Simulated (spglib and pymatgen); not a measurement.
LiFePO$_{4}$: a form to analyse

```
CELL_PARAMETERS angstrom
      2.80795    -4.19065     0.00000
      2.80795     4.19065     0.00000
      0.00000     0.00000     6.23913
ATOMIC_POSITIONS crystal
  Li 0.83648 0.16352 0.25000
  Li 0.16352 0.83648 0.75000
  Fe 0.50000 0.50000 0.00000
  Fe 0.50000 0.50000 0.50000
  P  0.15059 0.84941 0.25000
  P  0.84941 0.15059 0.75000
  O  0.25435 0.74565 0.04623
  O  0.74565 0.25435 0.95377
  O  0.25435 0.74565 0.45377
  O  0.74565 0.25435 0.54623
  O  0.81378 0.74086 0.25000
  O  0.18622 0.25914 0.75000
  O  0.25914 0.18622 0.25000
  O  0.74086 0.81378 0.75000
```

### Question
Compute the reciprocal basis b1, b2, b3 (a_i·b_j = 2π δ_ij).

### Answer
rows in 1/Å:
```
 1.1188  -0.7497   0.0000
 1.1188   0.7497   0.0000
 0.0000   0.0000   1.0071
```

Zone volume 1.689 Å⁻³.

### Question
Reduce the Γ-centred 9×9×7 Monkhorst–Pack mesh by symmetry and time reversal: how many points are left?

### Answer
100 of 567.

Structure: Materials Project mp-18951, relaxed with DFT. Worked out with spglib and pymatgen to 0.01 Å.
